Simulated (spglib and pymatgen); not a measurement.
```cif
data_B16Er4Os4
_chemical_formula_sum 'Er4 B16 Os4'
_space_group_name_H-M_alt 'Pbam'
_space_group_IT_number 55
_space_group_name_Hall '-P 2 2ab'
_cell_length_a 5.92973
_cell_length_b 11.47140
_cell_length_c 3.54784
_cell_angle_alpha 90.000
_cell_angle_beta 90.000
_cell_angle_gamma 90.000
loop_
_atom_site_label
_atom_site_type_symbol
_atom_site_symmetry_multiplicity
_atom_site_Wyckoff_symbol
_atom_site_fract_x
_atom_site_fract_y
_atom_site_fract_z
_atom_site_occupancy
Er1 Er 4 g 0.12832 0.15011 0.00000 1
B1 B 4 h 0.29002 0.31404 0.50000 1
B2 B 4 h 0.36413 0.47015 0.50000 1
B3 B 4 h 0.38708 0.04704 0.50000 1
B4 B 4 h 0.47503 0.19173 0.50000 1
Os1 Os 4 g 0.14166 0.40609 0.00000 1
```

List the strongest reflections for Cu Kα radiation (λ = 1.54184 Å).

Simulated powder pattern, Cu Kα, λ = 1.54184 Å (kinematic, ideal powder, no thermal factors, no anomalous dispersion; the 30 strongest lines at most, above 1 %, up to 2θ = 90°):

```json
[
 {"2θ (°)": "25.10", "I/Imax (%)": "100", "hkl": "(001)"},
 {"2θ (°)": "27.76", "I/Imax (%)": "10.0", "hkl": "(130)"},
 {"2θ (°)": "31.16", "I/Imax (%)": "60", "hkl": "(210)"},
 {"2θ (°)": "31.19", "I/Imax (%)": "39", "hkl": "(040)"},
 {"2θ (°)": "34.75", "I/Imax (%)": "24", "hkl": "(140)"},
 {"2θ (°)": "37.77", "I/Imax (%)": "12", "hkl": "(131)"},
 {"2θ (°)": "38.42", "I/Imax (%)": "34", "hkl": "(230)"},
 {"2θ (°)": "40.42", "I/Imax (%)": "71", "hkl": "(211)"},
 {"2θ (°)": "40.44", "I/Imax (%)": "45", "hkl": "(041)"},
 {"2θ (°)": "42.24", "I/Imax (%)": "6.7", "hkl": "(150)"},
 {"2θ (°)": "43.34", "I/Imax (%)": "31", "hkl": "(141)"},
 {"2θ (°)": "46.44", "I/Imax (%)": "45", "hkl": "(231)"},
 {"2θ (°)": "49.76", "I/Imax (%)": "9.3", "hkl": "(151)"},
 {"2θ (°)": "51.52", "I/Imax (%)": "21", "hkl": "(002)"},
 {"2θ (°)": "58.43", "I/Imax (%)": "6.6", "hkl": "(170)"},
 {"2θ (°)": "61.44", "I/Imax (%)": "18", "hkl": "(212)"},
 {"2θ (°)": "61.46", "I/Imax (%)": "12", "hkl": "(042)"},
 {"2θ (°)": "62.67", "I/Imax (%)": "9.6", "hkl": "(400)"},
 {"2θ (°)": "63.64", "I/Imax (%)": "8.9", "hkl": "(142)"},
 {"2θ (°)": "64.59", "I/Imax (%)": "8.5", "hkl": "(171)"},
 {"2θ (°)": "66.06", "I/Imax (%)": "14", "hkl": "(232)"},
 {"2θ (°)": "67.16", "I/Imax (%)": "8.9", "hkl": "(180)"},
 {"2θ (°)": "68.61", "I/Imax (%)": "14", "hkl": "(401)"},
 {"2θ (°)": "71.66", "I/Imax (%)": "6.9", "hkl": "(440)"},
 {"2θ (°)": "72.92", "I/Imax (%)": "15", "hkl": "(181)"},
 {"2θ (°)": "77.28", "I/Imax (%)": "12", "hkl": "(441)"},
 {"2θ (°)": "80.87", "I/Imax (%)": "7.3", "hkl": "(371)"},
 {"2θ (°)": "85.33", "I/Imax (%)": "8.4", "hkl": "(402)"},
 {"2θ (°)": "89.41", "I/Imax (%)": "12", "hkl": "(182)+(540)"},
 {"2θ (°)": "89.66", "I/Imax (%)": "7.9", "hkl": "(213)"}
]
```

Structure: Materials Project mp-1191929, relaxed with DFT. Analysis: spglib and pymatgen, 0.01 Å.
